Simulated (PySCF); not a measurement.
Gas-phase reaction: 2 NH2 + 2 C3H7 (i-propyl) ⇌ 2 CH3NH2 + C4H8 (cyclic)

Computed with PySCF (xtb for GFN2) and rigid-rotor harmonic-oscillator thermochemistry at 1 bar. † marks an energy on the PBE0/def2-TZVP geometry and frequencies; other levels use their own. MP2 and CCSD(T) freeze the core. Open shells (unrestricted): NH2 (multiplicity 2), C3H7 (i-propyl) (multiplicity 2); the rest are closed-shell singlets. GFN2 has no spin-polarisation term. MP2 isn't extrapolated to the basis-set limit; its ΔH°(298 K) is -586.1 kJ in def2-SVP and -605.0 kJ in def2-TZVPP. CCSD(T) isn't extrapolated to the basis-set limit. The harmonic model lacks anharmonicity and excited electronic states, which grow with temperature; levels with a mode under 35 cm⁻¹ are left out. Internal rotation in C3H7 (i-propyl), CH3NH2 is treated as a harmonic vibration of one conformer, which makes the entropy rough.

ΔH° and ΔS° at 298 K: CCSD(T)/def2-SVP† -540 kJ, -234 J/K; GFN2-xTB -908 kJ, -243 J/K; MP2/def2-TZVPP† -605 kJ, -234 J/K; PBE/def2-TZVP† -550 kJ, -234 J/K; PBE0/def2-QZVP† -534 kJ, -234 J/K.

Problem. With the heat capacities included, give log10 K (1 bar) at 800, 1400, 1600, 2000, 2500 K from CCSD(T)/def2-SVP†, GFN2-xTB, MP2/def2-TZVPP†, PBE/def2-TZVP†, PBE0/def2-QZVP†.

Solution. 
| T (K) | CCSD(T)/def2-SVP† | GFN2-xTB | MP2/def2-TZVPP† | PBE/def2-TZVP† | PBE0/def2-QZVP† |
|---|---|---|---|---|---|
| 800 | 22.4 | 45.9 | 26.7 | 23.1 | 22.0 |
| 1400 | 7.0 | 20.2 | 9.4 | 7.4 | 6.8 |
| 1600 | 4.4 | 15.9 | 6.5 | 4.8 | 4.2 |
| 2000 | 0.8 | 9.9 | 2.5 | 1.1 | 0.7 |
| 2500 | -2.0 | 5.2 | -0.6 | -1.8 | -2.1 |
